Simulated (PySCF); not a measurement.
Gas-phase reaction: 4 CH₃SiH₃ → 3 SiH₄ + C₄H₁₀ (isobutane) + SiH₂

Method: PySCF energies plus ideal-gas RRHO corrections (1 bar). † marks an energy on the PBE0/def2-TZVP geometry and frequencies; other levels use their own. MP2 freezes the core. 6-31G* has spherical d functions here. All species are closed-shell singlets. B3LYP is the form with VWN-RPA correlation. MP2 isn't extrapolated to the basis-set limit.

```csv
level,"ΔH°(298 K), kJ"
B3LYP/6-31G*,301
B3LYP/def2-TZVP†,326
BLYP/def2-TZVP†,314
HF/6-31G*,?
MP2/def2-TZVPP†,349
PBE/def2-TZVP†,?
PBE0/def2-SVP†,?
LDA/def2-TZVP†,?
```

Task: What belongs in the gaps?

Result: 
- HF/6-31G*, ΔH°(298 K), kJ: 289
- PBE/def2-TZVP†, ΔH°(298 K), kJ: 340
- PBE0/def2-SVP†, ΔH°(298 K), kJ: 329
- LDA/def2-TZVP†, ΔH°(298 K), kJ: 360
